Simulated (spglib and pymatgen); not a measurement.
Space group Pnma (No. 62); a = 11.697 Å, b = 3.800 Å, c = 13.727 Å, α = β = γ = 90.00°

```csv
atom,site,symmetry,x,y,z
Sr,4c,.m.,0.2391,0.2500,0.6665
Sc,4c,.m.,0.0600,0.2500,0.8906
Sc,4c,.m.,0.0808,0.2500,0.4015
S,4c,.m.,0.0863,0.2500,0.0749
S,4c,.m.,0.0277,0.7500,0.2844
S,4c,.m.,0.3774,0.2500,0.0267
S,4c,.m.,0.2963,0.2500,0.3399
```

**Question.** How many optical modes are there at Γ, of which symmetry, and which show in IR and Raman spectra?

**Answer.** Point group mmm, 28 atoms in the primitive cell, 84 modes. Γ = 14Ag + 7B1g + 14B2g + 7B3g + 7Au + 14B1u + 7B2u + 14B3u. Acoustic: B1u + B2u + B3u. IR active: 13B1u + 6B2u + 13B3u. Raman active: 14Ag + 7B1g + 14B2g + 7B3g. Silent: 7Au. (Labels as in phonopy's character tables, standard setting.)

The structure is the DFT-relaxed one (GGA, GGA+U or r2SCAN) of Materials Project entry mp-17678. By spglib and pymatgen, symprec 0.01 Å.
